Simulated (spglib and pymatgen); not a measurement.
An unreduced description of a crystal follows.

```
Pr5Co19B6
1.0
   -4.31998   -14.75517     8.03747
    4.01058    11.09730   -11.63343
    0.45376   -10.21023    14.01868
B Co Pr
6 19 5
Direct
  0.55425   0.92688   0.43031
  0.55425   0.75008   0.43031
  0.55425   0.33848   0.43031
  0.88758   0.92688   0.09698
  0.88758   0.33848   0.09698
  0.88758   0.75008   0.09698
  0.72091   0.66438   0.26364
  0.72091   0.16438   0.76364
  0.72091   0.75198   0.76364
  0.22091   0.33848   0.26364
  0.72091   0.51258   0.76364
  0.22091   0.16438   0.26364
  0.72091   0.25198   0.26364
  0.88758   0.54428   0.09698
  0.72091   0.33848   0.76364
  0.88758   0.13268   0.09698
  0.72091   0.42498   0.26364
  0.22091   0.75198   0.26364
  0.55425   0.54428   0.43031
  0.22091   0.51258   0.26364
  0.72091   0.01258   0.26364
  0.22091   0.92498   0.26364
  0.55425   0.13268   0.43031
  0.72091   0.92498   0.76364
  0.72091   0.83848   0.26364
  0.22091   0.54318   0.76364
  0.22091   0.33848   0.76364
  0.22091   0.13378   0.76364
  0.22091   0.74498   0.76364
  0.22091   0.93198   0.76364
```

What is the symmetry of this crystal? Give space group, standard cell and sites.

Hexagonal, point group 6/mmm, Pearson symbol hP30; the primitive cell holds 30 atoms. Sites, in one of the equivalent choices of origin:

Space group P6/mmm (No. 191); a = 5.1387 Å, b = 5.1387 Å, c = 16.5702 Å, α = 90.00°, β = 90.00°, γ = 120.00°

```
atom  site  symmetry       x       y       z
----  ----  --------  ------  ------  ------
Pr      1b     6/mmm  0.0000  0.0000  0.5000
Pr      2e       6mm  0.0000  0.0000  0.2953
Pr      2e       6mm  0.0000  0.0000  0.0935
Co      6i       2mm  0.5000  0.5000  0.4135
Co      4h       3m.  0.3333  0.6667  0.2942
Co      6i       2mm  0.5000  0.5000  0.1741
Co      3f       mmm  0.0000  0.5000  0.0000
B       2d      -6m2  0.3333  0.6667  0.5000
B       4h       3m.  0.3333  0.6667  0.0884
```

Structure: Materials Project mp-542034, relaxed with DFT. Analysis: spglib and pymatgen, 0.01 Å.
